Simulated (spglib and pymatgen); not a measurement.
Space group P-62m (No. 189); a = 6.8425 Å, b = 6.8425 Å, c = 3.4078 Å, α = 90.00°, β = 90.00°, γ = 120.00°

```json
[
 {"atom": "Hf", "site": "3g", "symmetry": "m2m", "x": "0.4093", "y": "0.4093", "z": "0.5000"},
 {"atom": "Al", "site": "3f", "symmetry": "m2m", "x": "0.0000", "y": "0.2501", "z": "0.0000"},
 {"atom": "Ni", "site": "2c", "symmetry": "-6..", "x": "0.3333", "y": "0.6667", "z": "0.0000"},
 {"atom": "Ni", "site": "1b", "symmetry": "-62m", "x": "0.0000", "y": "0.0000", "z": "0.5000"}
]
```

The cell is strained by -2 % along [100]; perpendicular directions and fractional coordinates are kept.

Q: What space group results, and how do the sites split?

A: Orthorhombic, point group mm2 (order 4, from 12), Pearson symbol oS18. Sites in one of the equivalent settings:

Space group Amm2 (No. 38); a = 3.4078 Å, b = 11.8516 Å, c = 6.7057 Å, α = β = γ = 90.00°

```tsv
atom	site	symmetry	x	y	z
Hf	4e	m..	0.5000	0.2047	0.2047
Hf	2b	mm2	0.5000	0.5000	0.0907
Al	4d	m..	0.0000	0.3750	0.3750
Al	2a	mm2	0.0000	0.0000	0.2501
Ni	4d	m..	0.0000	0.3333	0.0000
Ni	2b	mm2	0.5000	0.5000	0.5000
```

Coordinates from mp-1078767 of the Materials Project (computed, not measured). Analysis: spglib and pymatgen, 0.01 Å.
